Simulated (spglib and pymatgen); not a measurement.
Ta₂V₃Si in P6₃/mmc

Space group P6₃/mmc (No. 194); a = b = 4.9160 Å, c = 8.3619 Å, α = β = 90.00°, γ = 120.00°

```tsv
atom	site	symmetry	x	y	z
Ta	4f	3m.	0.6667	0.3333	0.0616
V	6h	mm2	0.1706	0.3412	0.2500
Si	2a	-3m.	0.0000	0.0000	0.0000
```

Describe the stacking of atomic layers parallel to (100) and the surface mesh of an ideal cut.

Surface mesh 4.916 Å × 8.362 Å, angle 90.0°, area 41.11 Å². The stacking repeats (up to a lateral shift) every 4.257 Å. Layers (atoms within 0.1 Å grouped), per mesh:

```json
[
 {"layer": "1", "height (Å)": "0.02", "atoms": "V Ta2", "gap to next (Å)": "0.70"},
 {"layer": "2", "height (Å)": "0.73", "atoms": "V2", "gap to next (Å)": "0.73"},
 {"layer": "3", "height (Å)": "1.45", "atoms": "Si2", "gap to next (Å)": "0.73"},
 {"layer": "4", "height (Å)": "2.18", "atoms": "V2", "gap to next (Å)": "0.70"},
 {"layer": "5", "height (Å)": "2.88", "atoms": "Ta2 V", "gap to next (Å)": "1.40"}
]
```

The structure is the DFT-relaxed one (GGA, GGA+U or r2SCAN) of Materials Project entry mp-1095672. (spglib and pymatgen; tolerance 0.01 Å.)
